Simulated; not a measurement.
Isomers of C2H2: 1 is C#C, 2 is [C]=C; one conformer of each (the lowest of an xTB search), B3LYP-D3(BJ)/def2-TZVP minima.
Isomer 1 (charge 0, multiplicity 1):
```xyz
4

C      0.586     0.066    -0.101
C     -0.586    -0.066     0.101
H      1.627     0.183    -0.281
H     -1.627    -0.183     0.281
```
Isomer 2 (charge 0, multiplicity 1):
```xyz
4

C      1.242    -0.067    -0.032
C     -0.047     0.003     0.001
H     -0.648    -0.903     0.014
H     -0.546     0.968     0.017
```

No zero-point or thermal terms.

Frozen-core correlation. CBS(a, b) extrapolates the correlation energy as X⁻³ and adds the Hartree–Fock energy of set b.

Programs: an electronic-structure code (Gaussian orbitals).

Task: Predict the electronic energy of isomer 2 less that of isomer 1 from CCSD(T)/cc-pVQZ.

Result: 44.9 kcal/mol

Task: What electronic energy of isomer 2 less that of isomer 1 does CCSD(T)/CBS(cc-pVTZ, cc-pVQZ) give?

Result: 45.2 kcal/mol

Task: Estimate the electronic energy of isomer 2 less that of isomer 1 that MP2/CBS(cc-pVTZ, cc-pVQZ) returns for this input.

Result: 52.9 kcal/mol

The program is a quantum-chemistry and plane-wave code.
